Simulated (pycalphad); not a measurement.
Computed with pycalphad from the COST 507 light-alloy database (1999), at 1 atm. The database dates from 1999; later assessments differ in places, in temperatures and in the compounds included. Amounts are mole fractions of atoms. Kinetics are ignored, which matters at the lower temperatures.

Give the equilibrium state of Al-75.6Cu (at.%) at 650 K.


```
T = 650.00 K, P = 101325 Pa, N = 1 mol of atoms
G = -41300 J/mol, H = -6009 J/mol, S = 54.29 J/(mol K)  (SER reference)
chemical potentials (J/mol): Al -72874, Cu -31109
phase             fraction      x(Al)      x(Cu)
FCC_A1              0.5163     0.1841     0.8159
GAMMA_D83           0.4837     0.3079     0.6921
```

Give the equilibrium state of Al-75.6Cu (at.%) at 850 K.

BCC_A2, fraction 0.830, with 76.9 Cu at.%; GAMMA_D83, fraction 0.170, with 69.1 Cu at.%.

Database names, with the compositions (at.%) that they take in these runs: GAMMA_D83: Cu 69 Al 31. FCC_A1 is fcc; BCC_A2 is bcc.
